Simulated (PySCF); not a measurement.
Gas-phase reaction: NH3 + NH → 2 NH2

Method: PySCF energies (xtb for GFN2) plus ideal-gas RRHO corrections (1 bar). 'Table' is the NASA 1993 thermochemical table (part measured, part estimated). † marks an energy on the PBE0/def2-TZVP geometry and frequencies; other levels use their own. Open shells (unrestricted): NH (multiplicity 3), NH2 (multiplicity 2); the rest are closed-shell singlets. GFN2 has no spin-polarisation term. The table's entry may be an old estimate for NH, NH2 (not checked at source).

GFN2-xTB gives ΔH°(298 K) = 17.1 kJ.

What does LDA/def2-TZVP† give, and where does the table lie?

LDA/def2-TZVP†: 64.4 kJ. Table: 67.2 kJ.
